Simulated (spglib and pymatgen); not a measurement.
Space group Pbcm (No. 57); a = 8.770 Å, b = 6.200 Å, c = 12.396 Å, α = β = γ = 90.00°

| atom | site | symmetry | x | y | z |
|---|---|---|---|---|---|
| Cs | 4c | 2.. | 0.1260 | 0.7500 | 0.0000 |
| Cs | 4d | ..m | 0.6245 | 0.2863 | 0.2500 |
| Mo | 4c | 2.. | 0.3745 | 0.2500 | 0.0000 |
| Mo | 4d | ..m | 0.1242 | 0.2723 | 0.2500 |
| N | 4d | ..m | 0.0163 | 0.5384 | 0.2500 |
| N | 8e | 1 | 0.2490 | 0.2528 | 0.1250 |
| N | 4b | -1 | 0.5000 | 0.5000 | 0.5000 |

Question: List the strongest reflections for neutron radiation (λ = 1.5401 Å).

Answer: Simulated powder pattern, neutron, λ = 1.5401 Å (kinematic, ideal powder, no thermal factors, coherent scattering alone; the 30 strongest lines at most, above 1 %, up to 2θ = 90°):

```json
[
 {"2θ (°)": "17.50", "I/Imax (%)": "92", "hkl": "(102)+(110)"},
 {"2θ (°)": "28.77", "I/Imax (%)": "60", "hkl": "(212)+(020)"},
 {"2θ (°)": "28.78", "I/Imax (%)": "12", "hkl": "(004)"},
 {"2θ (°)": "33.87", "I/Imax (%)": "33", "hkl": "(122)+(310)"},
 {"2θ (°)": "33.88", "I/Imax (%)": "18", "hkl": "(114)"},
 {"2θ (°)": "35.42", "I/Imax (%)": "38", "hkl": "(220)"},
 {"2θ (°)": "35.43", "I/Imax (%)": "40", "hkl": "(204)"},
 {"2θ (°)": "45.02", "I/Imax (%)": "37", "hkl": "(314)+(322)"},
 {"2θ (°)": "45.03", "I/Imax (%)": "7.9", "hkl": "(106)"},
 {"2θ (°)": "50.97", "I/Imax (%)": "27", "hkl": "(232)+(404)"},
 {"2θ (°)": "50.98", "I/Imax (%)": "17", "hkl": "(216)"},
 {"2θ (°)": "54.29", "I/Imax (%)": "9.6", "hkl": "(510)+(502)"},
 {"2θ (°)": "54.31", "I/Imax (%)": "17", "hkl": "(134)+(126)"},
 {"2θ (°)": "59.58", "I/Imax (%)": "100", "hkl": "(424)+(040)"},
 {"2θ (°)": "59.60", "I/Imax (%)": "22", "hkl": "(008)"},
 {"2θ (°)": "62.60", "I/Imax (%)": "36", "hkl": "(334)+(514)"},
 {"2θ (°)": "62.62", "I/Imax (%)": "8.1", "hkl": "(326)"},
 {"2θ (°)": "62.63", "I/Imax (%)": "9.1", "hkl": "(118)"},
 {"2θ (°)": "67.47", "I/Imax (%)": "13", "hkl": "(612)"},
 {"2θ (°)": "67.49", "I/Imax (%)": "14", "hkl": "(236)+(044)"},
 {"2θ (°)": "71.25", "I/Imax (%)": "23", "hkl": "(604)+(620)"},
 {"2θ (°)": "71.26", "I/Imax (%)": "20", "hkl": "(244)"},
 {"2θ (°)": "71.28", "I/Imax (%)": "24", "hkl": "(228)"},
 {"2θ (°)": "77.68", "I/Imax (%)": "15", "hkl": "(526)+(534)"},
 {"2θ (°)": "82.17", "I/Imax (%)": "25", "hkl": "(444)+(616)"},
 {"2θ (°)": "82.21", "I/Imax (%)": "8.7", "hkl": "(2 1 10)"},
 {"2θ (°)": "84.83", "I/Imax (%)": "11", "hkl": "(714)+(722)"},
 {"2θ (°)": "84.85", "I/Imax (%)": "10", "hkl": "(154)+(518)"},
 {"2θ (°)": "89.24", "I/Imax (%)": "12", "hkl": "(800)"},
 {"2θ (°)": "89.29", "I/Imax (%)": "21", "hkl": "(048)"}
]
```

The structure is the DFT-relaxed one (GGA, GGA+U or r2SCAN) of Materials Project entry mp-1080845. (spglib and pymatgen; tolerance 0.01 Å.)
